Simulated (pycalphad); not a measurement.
CALPHAD calculation (pycalphad, COST 507 light-alloy database (1999)), 1 atm. The database dates from 1999; later assessments differ in places, in temperatures and in the compounds included.

# Al-14.3Sn (at.%): equilibrium cooling sequence

```json
[
 {"T (K)": "878.2", "phases above": "LIQUID", "phases below": "FCC_A1 + LIQUID"},
 {"T (K)": "502 ± 1", "phases above": "FCC_A1 + LIQUID", "phases below": "BCT_A5 + FCC_A1"}
]
```

Changes were sought between steps of 25 K, so a narrower field can be missed.

FCC_A1 is fcc; BCT_A5 is bct (Sn).
